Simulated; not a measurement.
Worked example: self-consistent single point of the (111) slab of AlRu (cut from a parent of space group no. 221; 10 atoms in the cell) in the unnamed code.

Method of the run: PBE, PAW files (plane waves; the unnamed code).

```yaml
crystal:
  lattice:
    - [4.21789, 0.00000, 0.00000]
    - [2.10895, 3.65280, 0.00000]
    - [0.00000, 0.00000, 23.74880]
  atoms:
    - { symbol: Al, position: [0.51733, 0.84896, 0.37321] }
    - { symbol: Al, position: [0.19364, 0.51016, 0.44660] }
    - { symbol: Al, position: [0.87402, 0.17813, 0.51501] }
    - { symbol: Al, position: [0.53047, 0.87883, 0.59051] }
    - { symbol: Al, position: [0.19806, 0.53647, 0.65934] }
    - { symbol: Ru, position: [0.17776, 0.53124, 0.33884] }
    - { symbol: Ru, position: [0.88289, 0.19671, 0.41011] }
    - { symbol: Ru, position: [0.53695, 0.84435, 0.48538] }
    - { symbol: Ru, position: [0.18454, 0.55693, 0.55151] }
    - { symbol: Ru, position: [0.85927, 0.19075, 0.62949] }
```

Reference input (self-consistent single point, DFT, PBE, plane waves, PAW files): kpoints.mp_grid.grid = 5 5 1; hamiltonian.xc = pbe; hamiltonian.pseudopotentials = {kind: paw} (the program's default PAW files); scf.occupations.method = gaussian; scf.occupations.width = 0.01 Ry. This run's input differs from it in these lines:

Input for the unnamed code:
```diff
@@ -23,3 +23,3 @@
 scf:
-  occupations: { method: gaussian, width: 0.01 Ry }
+  occupations: { method: gaussian, width: 0.022 Ry }
 output:
```

The program printed (abridged):

```
SCF iter   1: F=—  HF=-32087.992524 eV  |F-HF|=—  |Δ(HF+E_count)|=         —  Δρ=6.29e-2  dr2=7.00e1  ethr=3.10e-3  ⟨swp⟩=9.2  Hψ=3802  notcnv=0
all-band conjugate gradients solve this SCF's bands
preconditioner: auto → LDOS
SCF iter   2: F=—  HF=-32087.148772 eV  |F-HF|=—  |Δ(HF+E_count)|=   8.44e-1  Δρ=6.07e-2  dr2=5.07e1  ethr=3.10e-3  ⟨swp⟩=4.9  Hψ=2309  notcnv=0  defer=22
   [... lines left out ...]
SCF iter   8: F=—  HF=-32081.880150 eV  |F-HF|=—  |Δ(HF+E_count)|=   7.75e-6  Δρ=8.60e-5  dr2=7.55e-5  ethr=4.38e-7  ⟨swp⟩=2.0  Hψ=962  notcnv=0  defer=24
SCF iter   9: F=—  HF=-32081.879532 eV  |F-HF|=—  |Δ(HF+E_count)|=   6.19e-4  Δρ=3.25e-5  dr2=1.23e-5  ethr=7.95e-8  ⟨swp⟩=1.6  Hψ=881  notcnv=0  defer=24
SCF iter  10: F=—  HF=-32081.879532 eV  |F-HF|=—  |Δ(HF+E_count)|=   5.31e-7  Δρ=7.63e-6  dr2=3.88e-7  ethr=1.29e-8  ⟨swp⟩=1.6  Hψ=855  notcnv=0  defer=24
SCF iter  11: F=-32081.879532 eV  HF=-32081.879532 eV  |F-HF|=1.53e-8  |Δ(HF+E_count)|=   2.18e-7  Δρ=2.97e-6  dr2=5.71e-8  ethr=1.05e-10  ⟨swp⟩=20.3  Hψ=4225  notcnv=0
SCF 1 converged in 11 iterations: F = -32081.879532 eV  dr2 = 5.71e-8
Free energy (F): -32081.879532 eV
Internal energy: -32081.397503 eV  (E = F + TS)
E sigma→0 (E₀):  -32081.638517 eV
Entropy (-TS):   -0.482030 eV (-48.203 meV/atom)
Fermi energy:    3.172387 eV
--- Forces (eV/Å), atoms counted from 1 ---
  atom   1  Al     0.65874996     0.30076489     0.01604088
  atom   2  Al     0.86340207     0.33062994    -0.49582616
  atom   3  Al    -0.14827283     0.90996513     0.73613330
  atom   4  Al    -0.36668671    -0.14203244     0.46479974
  atom   5  Al    -0.15865832    -0.17067775    -0.17376973
  atom   6  Ru     0.02275212    -0.19615272     0.65669672
  atom   7  Ru    -1.42868825    -0.52058310    -1.04631216
  atom   8  Ru     0.02765528     0.40366166    -0.87595707
  atom   9  Ru     0.05623664    -1.52813480     0.98110316
  atom  10  Ru     0.47353381     0.61258400    -0.26303203
--- Stress (GPa, compression-positive) ---
       -0.090762      -0.161149      -0.018309
       -0.161149      -0.113409      -0.094336
       -0.018309      -0.094336       0.700260
  P = ⅓ Tr σ = 0.1654 GPa (1.654 kbar)
  The stress holds the Pulay correction. Without it, at fixed plane waves, as pw.x and ABINIT print it: P = 0.1218 GPa
```

The run converged in 11 iterations. Against the reference run the free energy drops by 20.0 meV/atom and the largest force goes from 1.828 to 1.846 eV/Å.

The starting cell comes from a database of computed structures (which also holds hypothetical and non-ambient phases and stackings), without a prior relaxation at this level. The slab is cut from that crystal, and its faces are unrelaxed. Its atoms were displaced at random. Spin polarisation is off. The two faces of this cut differ, and no dipole correction was used. Forces in this geometry exceed 1 eV/Å.
